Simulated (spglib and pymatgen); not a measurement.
# ErSiAg: one structure

Data:

```yaml
crystal:
  lattice:
    - [6.96476, 0.00000, 0.00000]
    - [-3.48238, 6.03166, 0.00000]
    - [0.00000, 0.00000, 4.15636]
  atoms:
    - { symbol: Er, position: [0.41908, 0.00000, 0.50000] }
    - { symbol: Er, position: [0.58092, 0.58092, 0.50000] }
    - { symbol: Er, position: [0.00000, 0.41908, 0.50000] }
    - { symbol: Si, position: [0.33333, 0.66667, 0.00000] }
    - { symbol: Si, position: [0.66667, 0.33333, 0.00000] }
    - { symbol: Si, position: [0.00000, 0.00000, 0.50000] }
    - { symbol: Ag, position: [0.74971, 0.00000, 0.00000] }
    - { symbol: Ag, position: [0.25029, 0.25029, 0.00000] }
    - { symbol: Ag, position: [0.00000, 0.74971, 0.00000] }
```

Q: What is the symmetry of this crystal? Give space group, standard cell and sites.

A: Hexagonal, point group -6m2, Pearson symbol hP9; the primitive cell holds 9 atoms. Sites, in one of the equivalent choices of origin:

Space group P-62m (No. 189); a = 6.9648 Å, b = 6.9648 Å, c = 4.1564 Å, α = 90.00°, β = 90.00°, γ = 120.00°

| atom | site | symmetry | x | y | z |
|---|---|---|---|---|---|
| Er | 3g | m2m | 0.5809 | 0.5809 | 0.5000 |
| Si | 2c | -6.. | 0.3333 | 0.6667 | 0.0000 |
| Si | 1b | -62m | 0.0000 | 0.0000 | 0.5000 |
| Ag | 3f | m2m | 0.2503 | 0.2503 | 0.0000 |

The structure is the DFT-relaxed one (GGA, GGA+U or r2SCAN) of Materials Project entry mp-1084844. Analysis: spglib and pymatgen, 0.01 Å.
